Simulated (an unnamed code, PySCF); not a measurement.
Gas-phase reaction in SMILES: O=[C]C=O -> O=[C-]C=O (an electron is taken up)
Geometries: B3LYP-D3(BJ)/def2-TZVP minima from the unnamed code, one conformer each, not searched for the lowest. Unstable Hartree-Fock reference: O=[C-]C=O.

Wanted: adiabatic electron affinity (0 K, with B3LYP-D3(BJ) harmonic zero-point energies from PySCF), positive where the reaction releases energy, in eV. Correlated levels leave the core frozen unless marked. UHF or UKS for open shells. Spin-orbit coupling is left out. No relativistic terms. Anions need diffuse functions: aug- sets have them; def2-D sets add few; the other sets have none. Basis-set limits of correlation are two-point, X^-3; Hartree-Fock from the larger set. [CCSD(T)-MP2]/basis is that difference in the basis named.

```csv
level,program,adiabatic electron affinity (eV)
HF/cc-pVTZ,unnamed code,-0.36
HF-D4/def2-TZVPD,PySCF + dftd4,-0.07
PBE-D3(BJ)/def2-TZVPD,unnamed code + dftd3,1.21
BLYP-D3(BJ)/def2-TZVPD,unnamed code + dftd3,1.19
```

Question: Estimate the value at RI-MP2/CBS(aug-cc-pVTZ,aug-cc-pVQZ)+[CCSD(T)-MP2]/aug-cc-pVTZ as computed with the unnamed code.

Answer: 1.37 eV, so BLYP-D3(BJ)/def2-TZVPD differs from it by -0.18 eV.
